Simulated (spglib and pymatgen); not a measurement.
Space group Pnma (No. 62); a = 13.746 Å, b = 5.396 Å, c = 10.592 Å, α = 90.00°, β = 90.00°, γ = 90.00°

```json
[
 {"atom": "Ba", "site": "4c", "symmetry": ".m.", "x": "0.3171", "y": "0.2500", "z": "0.3717"},
 {"atom": "Hg", "site": "4c", "symmetry": ".m.", "x": "0.0060", "y": "0.2500", "z": "0.8913"},
 {"atom": "Hg", "site": "4c", "symmetry": ".m.", "x": "0.1882", "y": "0.7500", "z": "0.2346"},
 {"atom": "Hg", "site": "4c", "symmetry": ".m.", "x": "0.3414", "y": "0.2500", "z": "0.0105"},
 {"atom": "Hg", "site": "4c", "symmetry": ".m.", "x": "0.1336", "y": "0.2500", "z": "0.1131"},
 {"atom": "Hg", "site": "4c", "symmetry": ".m.", "x": "0.0994", "y": "0.2500", "z": "0.6407"},
 {"atom": "Hg", "site": "4c", "symmetry": ".m.", "x": "0.0410", "y": "0.2500", "z": "0.3665"}
]
```

Q: List all atoms of the conventional cell.

A: 28 atoms, in fractional coordinates:

| atom | x | y | z |
|---|---|---|---|
| Ba | 0.1829 | 0.7500 | 0.8717 |
| Ba | 0.3171 | 0.2500 | 0.3717 |
| Ba | 0.6829 | 0.7500 | 0.6283 |
| Ba | 0.8171 | 0.2500 | 0.1283 |
| Hg | 0.0060 | 0.2500 | 0.8913 |
| Hg | 0.4940 | 0.7500 | 0.3913 |
| Hg | 0.5060 | 0.2500 | 0.6087 |
| Hg | 0.9940 | 0.7500 | 0.1087 |
| Hg | 0.1882 | 0.7500 | 0.2346 |
| Hg | 0.3118 | 0.2500 | 0.7346 |
| Hg | 0.6882 | 0.7500 | 0.2654 |
| Hg | 0.8118 | 0.2500 | 0.7654 |
| Hg | 0.1586 | 0.7500 | 0.5105 |
| Hg | 0.3414 | 0.2500 | 0.0105 |
| Hg | 0.6586 | 0.7500 | 0.9895 |
| Hg | 0.8414 | 0.2500 | 0.4895 |
| Hg | 0.1336 | 0.2500 | 0.1131 |
| Hg | 0.3664 | 0.7500 | 0.6131 |
| Hg | 0.6336 | 0.2500 | 0.3869 |
| Hg | 0.8664 | 0.7500 | 0.8869 |
| Hg | 0.0994 | 0.2500 | 0.6407 |
| Hg | 0.4006 | 0.7500 | 0.1407 |
| Hg | 0.5994 | 0.2500 | 0.8593 |
| Hg | 0.9006 | 0.7500 | 0.3593 |
| Hg | 0.0410 | 0.2500 | 0.3665 |
| Hg | 0.4590 | 0.7500 | 0.8665 |
| Hg | 0.5410 | 0.2500 | 0.1335 |
| Hg | 0.9590 | 0.7500 | 0.6335 |

Coordinates from mp-1193593 of the Materials Project (computed, not measured). Worked out with spglib and pymatgen to 0.01 Å.
